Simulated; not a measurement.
# MgS/ZnSe: short-period superlattices

Wanted: band edges and complex bands along the stacking of MgS/ZnSe. The crystals are MgS zinc blende(001) and ZnSe zinc blende(001), on a common net of side 4.045 Å (+0.4 % and -0.3 % against typed lattice constants near PBE's). Layer spacings come from each crystal relaxed along the normal on that net, and the joins take bond lengths estimated from both crystals. The stacks are then relaxed. The first steps treat the bulk crystals alone. r2SCAN has lattice constants of its own, so the true strain differs.

Method: r2SCAN DFT, plane waves, PAW files, in the first sound run; inputs show where later runs differ.

**1. The structure**

It takes space group I-4m2 (No. 119, tetragonal). Conventional cell: a = 4.045 Å, b = 4.045 Å, c = 5.686 Å, α = 90.00°, β = 90.00°, γ = 90.00°. Mg has 4 S at 2.47 Å nearest. S has 4 Mg at 2.47 Å nearest. Farther neighbours and most contacts between anions are not listed.

**2. Relaxing along the normal, strain 0.0036, crystal MgS zinc blende(001)**

The crystal is held to the common net and relaxed along the normal.

Input file input.yaml:

```yaml
crystal:
  lattice:
    - [4.045, 0.0, 0.0]
    - [0.0, 4.045, 0.0]
    - [0.0, 0.0, 5.6856542981]
  atoms:
    - { symbol: Mg, position: [0.0, 0.0, 0.0] }
    - { symbol: S, position: [0.5, 0.0, 0.25] }
    - { symbol: Mg, position: [0.5, 0.5, 0.5] }
    - { symbol: S, position: [0.0, 0.5, 0.75] }
kpoints:
  mp_grid: { grid: [6, 6, 4] }
scf:
  occupations: { method: fixed }
  max_iter: 120
hamiltonian:
  xc: r2scan
output: {}
relax:
  f_tol: 0.01
  max_steps: 40
  cell: { fix: [a, b, angles] }
```

The run is started by

```
$ dft run input.yaml --threads 4 --pin off --max-ram 10240MiB --backend cpu --events-out ev --progress --plain --runs-dir out
```

Numbers of over 12 decimals in the logs are rounded to 6 here.

The program printed:

```text
Engine: dft, aarch64-unknown-linux-gnu
Pseudopotentials: kind: paw
Pseudopotential: Mg, paw, valence charge 10, recommended cutoff 500 eV (meta_gga), Mg.paw
Pseudopotential: S, paw, valence charge 6, recommended cutoff 500 eV (meta_gga), S.paw
Functional definition: r2SCAN
  parameter k0 = 0.174
  parameter k1 = 0.065
  parameter a1 = 4.9479
  exchange = r2scan_x(k0 = k0, k1 = k1, a1 = a1)
  correlation = r2scan_c
Crystal: 4 atoms, lattice volume = 93.029 Å³
Basis set: ecut = 500 eV, 2397 PW (Γ), exchange–correlation on 120×120×180 points (64 copies of the dense FFT grid, shifted against one another)
Bands: 20, of which v1, the nominal top of the filled ones, is band 16 counted from 1 (15 counted from 0)
Symmetry: 16 space group operations
Space group: I-4m2 (ITA 119), of the structure as read, at distance tolerance 4.5e-5 Å
k-points: 30 of 144 (time reversal used)
Non-local potential: Mg, projectors of the file, l = 0: 3, l = 1: 2, l = 2: 1
Non-local potential: S, projectors of the file, l = 0: 2, l = 1: 2, l = 2: 2
PAW form: soft (Blöchl's): semilocal exchange-correlation on the pseudo side does not see the compensation charge
PAW frozen core: Mg, regenerated for the run's functional (the file was generated under x = pbe(κ = 0.804, μ = 0.219515), c = pbe(β = 0.066725))
PAW frozen core: S, regenerated for the run's functional (the file was generated under x = pbe(κ = 0.804, μ = 0.219515), c = pbe(β = 0.066725))
PAW one-centre angular grid: Mg, 302 points (default); XC on 224 Gauss nodes
PAW one-centre angular grid: S, 302 points (default); XC on 160 Gauss nodes
Initial density: superposition of atomic densities (neutral atoms: chi_scale 0, normalization atom), corrected by the library's trained network
Initial wavefunctions: pseudopotential atomic-orbital guess
Functional: x = r2scan, c = r2scan; τ floored in thin density (d = 2e-4 eV/Å³)
SCF iter   1: F=—  HF=-5670.965602 eV  |F-HF|=—  |Δ(HF+E_count)|=         —  Δρ=6.02e-3  dr2=1.30e-2  dr2_τ=1.26e-2  ethr=1.77e-3  ⟨swp⟩=4.7  Hψ=2660  notcnv=0  defer=58
preconditioner: auto → Resta (q_TF=auto, 2.284 Å⁻¹)  ε∞=3.2  [insulator: Δε(μ)=3.971 eV  Ē_g=10.442 eV  n_scr=20 (ndim 8)  ℏωp=15.4 eV  f_vac=0.022  ε∞_Penn≈3.2]
SCF iter   2: F=—  HF=-5671.015602 eV  |F-HF|=—  |Δ(HF+E_count)|=   5.00e-2  Δρ=2.80e-3  dr2=4.52e-3  dr2_τ=1.17e-4  ethr=4.08e-5  ⟨swp⟩=3.0  Hψ=1440  notcnv=0  defer=60
SCF iter   3: F=—  HF=-5671.015891 eV  |F-HF|=—  |Δ(HF+E_count)|=   2.89e-4  Δρ=7.75e-4  dr2=5.44e-4  dr2_τ=1.28e-5  ethr=1.41e-5  ⟨swp⟩=3.0  Hψ=943  notcnv=0  defer=60
SCF iter   4: F=—  HF=-5671.015905 eV  |F-HF|=—  |Δ(HF+E_count)|=   1.36e-5  Δρ=9.47e-5  dr2=1.50e-5  dr2_τ=6.69e-7  ethr=1.70e-6  ⟨swp⟩=2.0  Hψ=660  notcnv=0  defer=59
SCF iter   5: F=—  HF=-5671.015905 eV  |F-HF|=—  |Δ(HF+E_count)|=   5.49e-7  Δρ=2.79e-5  dr2=8.84e-7  dr2_τ=6.90e-8  ethr=4.70e-8  ⟨swp⟩=2.0  Hψ=833  notcnv=0
SCF iter   6: F=-5671.015905 eV  HF=-5671.015905 eV  |F-HF|=2.28e-8  |Δ(HF+E_count)|=   2.26e-7  Δρ=5.45e-6  dr2=2.79e-8  dr2_τ=1.21e-9  ethr=3.13e-10  ⟨swp⟩=5.0  Hψ=2220  notcnv=0
SCF 1 converged in 6 iterations: F = -5671.015905 eV  dr2 = 2.79e-8
  greatest PAW one-centre occupation: 1.000 electrons in one spin orbital (limit 2), on the Mg atom at site 2 (counted from 0), in its partial waves of l = 0
relax step   1: F+E_penalty+E_count = -5671.01590531 eV  Δ(F+E_penalty+E_count) = +0.000e0 eV  max|allowed force component| = 1.214e-17 eV/Å  Δτ_max = 0.0000 Å  P = -1.409 GPa  Ω = 93.029 Å³  fix = [a, b, alpha, beta, gamma]  reactions: a -1.456, b -1.456 GPa  (6 SCF iters, dr2 threshold 1.00e-7 eV, accepted)
Crystal: 4 atoms, lattice volume = 91.906 Å³
Basis set: ecut = 500 eV, 2357 PW (Γ), exchange–correlation on 120×120×180 points (64 copies of the dense FFT grid, shifted against one another)
Initial density: handed on by an earlier stage of this run
Initial wavefunctions: those handed on with the density
iter 1 solved again at ethr=1.55e-6 eV; its pass at ethr=3.10e-3 eV (dr2=4.95e-4 eV) is discarded
SCF iter   1: F=—  HF=-5671.021105 eV  |F-HF|=—  |Δ(HF+E_count)|=         —  Δρ=6.16e-4  dr2=4.94e-4  dr2_τ=6.22e-4  ethr=1.55e-6  ⟨swp⟩=2.1  Hψ=3225  notcnv=0  defer=25
automatic band count: iteration 1 solves 19 bands in place of 20: the levels show a gap, and the empty bands left out lie too high to hold charge; the band table lists the bands solved (type scf.n_extra_bands for more)
preconditioner: auto → Resta (q_TF=auto, 2.288 Å⁻¹)  ε∞=3.3  [insulator: Δε(μ)=4.042 eV  Ē_g=10.144 eV  n_scr=20 (ndim 8)  ℏωp=15.5 eV  f_vac=0.022  ε∞_Penn≈3.3]
SCF iter   2: F=—  HF=-5671.022289 eV  |F-HF|=—  |Δ(HF+E_count)|=   1.18e-3  Δρ=3.90e-4  dr2=2.13e-4  dr2_τ=3.38e-6  ethr=1.54e-6  ⟨swp⟩=2.0  Hψ=871  notcnv=0  defer=30
SCF iter   3: F=—  HF=-5671.022332 eV  |F-HF|=—  |Δ(HF+E_count)|=   4.37e-5  Δρ=7.78e-5  dr2=5.38e-6  dr2_τ=2.06e-7  ethr=6.65e-7  ⟨swp⟩=2.0  Hψ=870  notcnv=0  defer=30
SCF iter   4: F=—  HF=-5671.022343 eV  |F-HF|=—  |Δ(HF+E_count)|=   1.06e-5  Δρ=2.85e-5  dr2=6.63e-7  dr2_τ=2.71e-8  ethr=1.68e-8  ⟨swp⟩=2.0  Hψ=810  notcnv=0  defer=30
SCF iter   5: F=-5671.022344 eV  HF=-5671.022344 eV  |F-HF|=1.39e-8  |Δ(HF+E_count)|=   7.95e-7  Δρ=4.78e-6  dr2=1.70e-8  dr2_τ=1.16e-9  ethr=1.25e-9  ⟨swp⟩=4.1  Hψ=1897  notcnv=0
SCF 2 converged in 5 iterations: F = -5671.022344 eV  dr2 = 1.70e-8
relax step   2: F+E_penalty+E_count = -5671.02234373 eV  Δ(F+E_penalty+E_count) = -6.438e-3 eV  max|allowed force component| = 8.869e-17 eV/Å  Δτ_max = 0.0000 Å  P = -0.743 GPa  Ω = 91.906 Å³  energy of the carried Pulay correction = +1.632e-4 eV  fix = [a, b, alpha, beta, gamma]  reactions: a -0.877, b -0.877 GPa  (5 SCF iters, dr2 threshold 4.00e-7 eV, accepted)
Crystal: 4 atoms, lattice volume = 91.272 Å³
Basis set: ecut = 500 eV, 2349 PW (Γ), exchange–correlation on 120×120×180 points (64 copies of the dense FFT grid, shifted against one another)
iter 1 solved again at ethr=4.82e-7 eV; its pass at ethr=3.10e-3 eV (dr2=1.54e-4 eV) is discarded
SCF iter   1: F=—  HF=-5671.022946 eV  |F-HF|=—  |Δ(HF+E_count)|=         —  Δρ=3.51e-4  dr2=1.58e-4  dr2_τ=2.02e-4  ethr=4.82e-7  ⟨swp⟩=3.0  Hψ=3031  notcnv=0  defer=30
automatic band count: iteration 1 solves 19 bands in place of 20: the levels show a gap, and the empty bands left out lie too high to hold charge; the band table lists the bands solved (type scf.n_extra_bands for more)
preconditioner: auto → Resta (q_TF=auto, 2.291 Å⁻¹)  ε∞=3.3  [insulator: Δε(μ)=4.066 eV  Ē_g=10.169 eV  n_scr=20 (ndim 8)  ℏωp=15.5 eV  f_vac=0.022  ε∞_Penn≈3.3]
SCF iter   2: F=—  HF=-5671.023350 eV  |F-HF|=—  |Δ(HF+E_count)|=   4.05e-4  Δρ=2.22e-4  dr2=6.84e-5  dr2_τ=1.08e-6  ethr=4.82e-7  ⟨swp⟩=2.0  Hψ=870  notcnv=0  defer=30
SCF iter   3: F=—  HF=-5671.023365 eV  |F-HF|=—  |Δ(HF+E_count)|=   1.47e-5  Δρ=4.52e-5  dr2=1.80e-6  dr2_τ=7.00e-8  ethr=2.14e-7  ⟨swp⟩=2.0  Hψ=810  notcnv=0  defer=30
SCF iter   4: F=-5671.023369 eV  HF=-5671.023368 eV  |F-HF|=2.38e-7  |Δ(HF+E_count)|=   3.40e-6  Δρ=1.67e-5  dr2=2.22e-7  dr2_τ=9.98e-9  ethr=1.25e-9  ⟨swp⟩=4.8  Hψ=1974  notcnv=0
SCF 3 converged in 4 iterations: F = -5671.023369 eV  dr2 = 2.22e-7
relax step   3: F+E_penalty+E_count = -5671.02336864 eV  Δ(F+E_penalty+E_count) = -1.025e-3 eV  max|allowed force component| = 4.163e-17 eV/Å  Δτ_max = 0.0000 Å  P = -0.353 GPa  Ω = 91.272 Å³  energy of the carried Pulay correction = +2.567e-4 eV  fix = [a, b, alpha, beta, gamma]  reactions: a -0.531, b -0.531 GPa  (4 SCF iters, dr2 threshold 4.00e-7 eV, accepted)
Initial wavefunctions: pseudopotential atomic-orbital guess (no wavefunctions were taken with the density)
iter 1 solved again at ethr=8.22e-9 eV; its pass at ethr=3.10e-3 eV (dr2=2.63e-6 eV) is discarded
SCF iter   1: F=—  HF=-5671.023111 eV  |F-HF|=—  |Δ(HF+E_count)|=         —  Δρ=2.29e-5  dr2=2.42e-7  dr2_τ=1.71e-7  ethr=8.22e-9  ⟨swp⟩=3.6  Hψ=4516  notcnv=0  defer=60
preconditioner: auto → Resta (q_TF=auto, 2.291 Å⁻¹)  ε∞=3.2  [insulator: Δε(μ)=4.065 eV  Ē_g=10.502 eV  n_scr=20 (ndim 8)  ℏωp=15.5 eV  f_vac=0.023  ε∞_Penn≈3.2]
SCF iter   2: F=—  HF=-5671.023111 eV  |F-HF|=—  |Δ(HF+E_count)|=   4.29e-7  Δρ=1.31e-5  dr2=9.97e-8  dr2_τ=1.00e-8  ethr=7.55e-10  ⟨swp⟩=2.1  Hψ=780  notcnv=0  defer=60
SCF iter   3: F=—  HF=-5671.023111 eV  |F-HF|=—  |Δ(HF+E_count)|=   1.46e-7  Δρ=1.40e-6  dr2=2.02e-9  dr2_τ=1.17e-10  ethr=3.12e-10  ⟨swp⟩=2.0  Hψ=840  notcnv=0  defer=60
SCF iter   4: F=—  HF=-5671.023111 eV  |F-HF|=—  |Δ(HF+E_count)|=   1.71e-9  Δρ=3.91e-7  dr2=9.35e-11  dr2_τ=1.85e-11  ethr=6.31e-12  ⟨swp⟩=2.0  Hψ=839  notcnv=0  defer=60
SCF iter   5: F=-5671.023111 eV  HF=-5671.023111 eV  |F-HF|=9.09e-13  |Δ(HF+E_count)|=  1.15e-10  Δρ=4.04e-8  dr2=1.60e-12  dr2_τ=2.19e-13  ethr=1.00e-12  ⟨swp⟩=4.3  Hψ=2176  notcnv=0
SCF 4 converged in 5 iterations: F = -5671.023111 eV  dr2 = 1.60e-12
relax step   4: F+E_penalty+E_count = -5671.02311142 eV  Δ(F+E_penalty+E_count) = +2.572e-4 eV  max|allowed force component| = 6.592e-17 eV/Å  Δτ_max = 0.0000 Å  P = -0.353 GPa  Ω = 91.272 Å³  fix = [a, b, alpha, beta, gamma]  reactions: a -0.530, b -0.530 GPa  stress off target by 3.02e-3 GPa on what of the cell is left free  SCF on the basis re-selected at this cell (its energy is not comparable with the rows above)  (5 SCF iters)
basis re-selected at this cell: Δ(F+E_penalty+E_count) = +2.572e-4 eV, ΔP = +0.000 GPa vs the last step (what re-selecting the basis moved, of the pressure what is left beyond the Pulay correction that the steps carried, after the strain that the cell walked since its last selection, with what the two solves' SCF thresholds leave and, on support functions, any second-order correction that the steps lacked; it is no m [...]
SCF converged after 5 iterations
Free energy (F): -5671.023111 eV
Harris-Foulkes:  -5671.023111 eV  (|F-HF|=9.09e-13)
Internal energy: -5671.023111 eV  (E = F + TS)
E sigma→0 (E₀):  -5671.023111 eV
Fermi energy:    2.834707 eV
--- Per-component energies (eV) ---
  E_band       = -776.807231
  E_kinetic    = 366.643252
  E_local      = -3774.644194  (includes V_loc(G=0)·N_el)
  E_nonlocal   = 247.414231
  E_hartree    = 1368.558582
  E_xc         = -239.792352
  E_vxc        = -270.566727  (∫ρ·V_xc dr)
  E_paw        = -1811.692494  (= ΣΔE_a)
  E_vpaw       = -96.997976  (= ΣTr[D̂ρ^β])
  E_aug_tail   = -0.000000  (compensation charges beyond the density's cutoff)
  E_vtau       = 14.227031  (kinetic-family band-sum trace: ∫τ·v_τ [+ j·A + Jᵃ·Aᵃ] dr)
  E_ewald      = -1827.238186
  E_core_change = -0.271950  (= ΣΔE_core)
  E_smearing   = -0.000000  (= −TS)
  E_closure    = -0.000000  (closes the sum)
  Σ components = -5671.023111   (vs F -5671.023111, Δ=0.00e0)
--- Forces (eV/Å), atoms counted from 1 ---
  atom   1  Mg    -0.00000000    -0.00000000     0.00000000
  atom   2  S      0.00000000     0.00000000    -0.00000000
  atom   3  Mg    -0.00000000    -0.00000000     0.00000000
  atom   4  S      0.00000000     0.00000000    -0.00000000
  max |Σ_I F_I| component: 9.71e-17 eV/Å
--- Stress (GPa, compression-positive) ---
       -0.530421       0.000000      -0.000000
        0.000000      -0.530421       0.000000
       -0.000000       0.000000       0.003023
  P = ⅓ Tr σ = -0.3526 GPa (-3.526 kbar)
--- Relaxed structure (3 steps of the walk, 3 accepted, 1 SCFs on fresh bases) ---
  F+E_penalty+E_count = -5671.02311142 eV   max|allowed force component| = 6.592e-17 eV/Å   (the final SCF, on the basis selected at the relaxed cell)
  cell:  # Å, volume = 91.2725 Å³
    - [4.045, 0.0, 0]
    - [0.0, 4.045, 0]
    - [0, 0, 5.578311]
  atoms:
    - { symbol: Mg, position: [0, 0, 0] }
    - { symbol: S, position: [0.5, 0, 0.25] }
    - { symbol: Mg, position: [0.5, 0.5, 0.5] }
    - { symbol: S, position: [0, 0.5, 0.750000] }
```

It took 10 s on 4 threads of Arm Neoverse V1, shared host; peak memory 0.5 GiB; 37 s of CPU time.

Relaxation path:

| step | energy less that of the first step (eV) | largest force component (eV/Å) | pressure (GPa) | volume (Å³) |
| --- | --- | --- | --- | --- |
| 1 | 0.0000 | 0.0000 | -1.41 | 93.03 |
| 2 | -0.0064 | 0.0000 | -0.74 | 91.91 |
| 3 | -0.0075 | 0.0000 | -0.35 | 91.27 |
| 4* | -0.0072 | 0.0000 | -0.35 | 91.27 |

Relaxation steps marked * repeat the geometry before them on a plane-wave basis chosen anew for their cell, so energy and pressure can jump there.

Forces are held to the 16 operations that the run works with; a distortion that breaks them can't arise in this run.

| conventional cell, symmetrised | before | after | change |
| --- | --- | --- | --- |
| a (Å) | 4.045 | 4.045 | +0.0 % |
| b (Å) | 4.045 | 4.045 | +0.0 % |
| c (Å) | 5.686 | 5.578 | -1.9 % |
| volume (Å³/atom) | 23.26 | 22.82 | -1.9 % |

Final coordinates:

```xyz
4
Lattice="4.0450 0.0000 0.0000 0.0000 4.0450 0.0000 0.0000 0.0000 5.5783" Properties=species:S:1:pos:R:3 pbc="T T T"
Mg    0.0000    0.0000    0.0000
S     2.0225    0.0000    1.3946
Mg    2.0225    2.0225    2.7892
S     0.0000    2.0225    4.1837
```

Numbers from this step:

```
free energy  : -5671.0231 eV
Fermi energy : 2.835 eV
pressure     : -0.3526 GPa
```

**3. Band edges, strain 0.0036, crystal MgS zinc blende(001)**

The band edges of this cell are searched, off the mesh as well.

Changes to input.yaml since step 2:

```diff
@@ -4,3 +4,3 @@
     - [0.0, 4.045, 0.0]
-    - [0.0, 0.0, 5.6856542981]
+    - [0.0, 0.0, 5.5783107839]
   atoms:
@@ -12,2 +12,3 @@
   mp_grid: { grid: [6, 6, 4] }
+  band_path: { path: [VBM, CBM], npoints: 24 }
 scf:
@@ -17,6 +18,7 @@
   xc: r2scan
-output: {}
-relax:
-  f_tol: 0.01
-  max_steps: 40
-  cell: { fix: [a, b, angles] }
+output:
+  eigenvalues: true
+checkpoint:
+  write: MgS.run
+  compress: false
+  write_wavefunctions: false
```

The program printed:

```text
[...]
Crystal: 4 atoms, lattice volume = 91.272 Å³
Basis set: ecut = 500 eV, 2349 PW (Γ), exchange–correlation on 120×120×180 points (64 copies of the dense FFT grid, shifted against one another)
Bands: 20, of which v1, the nominal top of the filled ones, is band 16 counted from 1 (15 counted from 0)
Symmetry: 16 space group operations
[...]
k-points: 30 of 144 (time reversal used)
[...]
SCF iter   1: F=—  HF=-5670.970532 eV  |F-HF|=—  |Δ(HF+E_count)|=         —  Δρ=6.05e-3  dr2=1.28e-2  dr2_τ=1.34e-2  ethr=1.77e-3  ⟨swp⟩=4.7  Hψ=2658  notcnv=0  defer=58
[...]
SCF iter   6: F=-5671.023111 eV  HF=-5671.023111 eV  |F-HF|=1.20e-8  |Δ(HF+E_count)|=   2.52e-7  Δρ=3.78e-6  dr2=1.48e-8  dr2_τ=4.45e-10  ethr=3.13e-10  ⟨swp⟩=5.3  Hψ=2149  notcnv=0
SCF 1 converged in 6 iterations: F = -5671.023111 eV  dr2 = 1.48e-8
[...]
NSCF: frozen V_eff on 40 k-points
[...]
SCF converged after 6 iterations
Free energy (F): -5671.023111 eV
[...]
Internal energy: -5671.023111 eV  (E = F + TS)
E sigma→0 (E₀):  -5671.023111 eV
Fermi energy:    2.834735 eV
[...]
--- Band table (eV; the first three rows and the last of 30) ---
  k-point 0: bands = [... 12 lower, 1.6728, 2.7701, 2.7701, 2.8347, 6.8999, 7.0751, 8.9174, 11.3539]
  k-point 1: bands = [... 12 lower, 1.8093, 2.1810, 2.5791, 2.5791, 7.5811, 7.7754, 9.1777, 10.8028]
  k-point 2: bands = [... 12 lower, 2.1678, 2.1678, 2.1678, 2.1678, 8.5336, 8.5336, 9.8692, 9.8692]
  k-point 29: bands = [... 12 lower, 0.9443, 0.9443, 1.4762, 1.4762, 8.8816, 8.8816, 11.5295, 11.5295]
```

Wall time 10 s (4 threads); peak memory 0.47 GiB.

This step gave:

* gap on the k-mesh: 4.065 eV
* gap on path: 4.065 eV, by band count; negative where bands overlap
* edge places on path: 0, 0 1/A along the path

Levels at VBM (eV): -2.76, -1.16, -1.16, -0.06, -0.06, 0.00, 4.07, 4.24, 6.08.

The searched edges give 4.07 eV, as on the mesh.

[end of part 1 of 5]

[Logs are printed without paths, hosts, clocks, repeated set-up lines and the standing remarks that a program may print on its own settings, such as how far it seeks lower states.]

[Hosts, paths, dates, database ids (printed as entryN), source tags and the programs' standing remarks are cut or masked in the printed files.]
